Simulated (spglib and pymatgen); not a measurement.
Space group I4/mmm (No. 139); a = b = 3.989 Å, c = 12.399 Å, α = β = γ = 90.00°

```tsv
atom	site	symmetry	x	y	z
Ba	2a	4/mmm	0.0000	0.0000	0.0000
Co	4d	-4m2	0.0000	0.5000	0.2500
Ge	4e	4mm	0.0000	0.0000	0.3427
```

List the spots of the zero-order Laue zone for the beam along [011].

one of each Friedel pair, out to 0.94 1/Å (kinematic intensities, thin crystal, no double diffraction; above 0.5 % of the strongest):

| hkl | g (1/Å) | d (Å) | I (%) |
|---|---|---|---|
| 0 1 -1 | 0.263 | 3.797 | 4.9 |
| 200 | 0.501 | 1.994 | 100 |
| 0 2 -2 | 0.527 | 1.899 | 2.3 |
| 2 1 -1 | 0.566 | 1.766 | 1.1 |
| 2 -1 1 | 0.566 | 1.766 | 1.1 |
| 2 2 -2 | 0.727 | 1.375 | 1.3 |
| 2 -2 2 | 0.727 | 1.375 | 1.3 |
| 0 3 -3 | 0.790 | 1.266 | 17 |
| 2 3 -3 | 0.936 | 1.069 | 11 |
| 2 -3 3 | 0.936 | 1.069 | 11 |

Structure: Materials Project mp-1070253, relaxed with DFT. By spglib and pymatgen, symprec 0.01 Å.
